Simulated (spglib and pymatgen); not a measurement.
Pr2CdPd2 structure problem

A powder of Pr$_{2}$CdPd$_{2}$ is tetragonal.

Simulated powder pattern, Cu Kα, λ = 1.54184 Å (kinematic, ideal powder, no thermal factors, no anomalous dispersion; the 18 strongest lines at most, above 1 %, up to 2θ = 90°):

```csv
2θ (°),I/Imax (%)
32.24,36
32.39,10
34.27,100
36.33,41
41.65,8.1
43.18,4.1
46.02,16
47.97,8.3
49.45,5.0
53.62,13
55.00,7.4
60.00,18
63.79,4.3
65.28,11
68.66,5.6
68.91,9.6
77.58,8.9
81.61,4.6
```

Problem. Assign Miller indices and find the cell.

Solution. Centring P, a = 7.819 Å, b = 7.819 Å, c = 3.944 Å, α = 90.00°, β = 90.00°, γ = 90.00°. Lines: 32.24° (201), 32.39° (220), 34.27° (211), 36.33° (310), 41.65° (320), 43.18° (311), 46.02° (002), 47.97° (410), 49.45° (330), 53.62° (411), 55.00° (331), 60.00° (312), 63.79° (322), 65.28° (511), 68.66° (412), 68.91° (521), 77.58° (213), 81.61° (621). The structure behind the pattern has space group P4/mbm (No. 127); the lines alone need not fix it.

The structure is the DFT-relaxed one (GGA, GGA+U or r2SCAN) of Materials Project entry mp-12974. By spglib and pymatgen, symprec 0.01 Å.
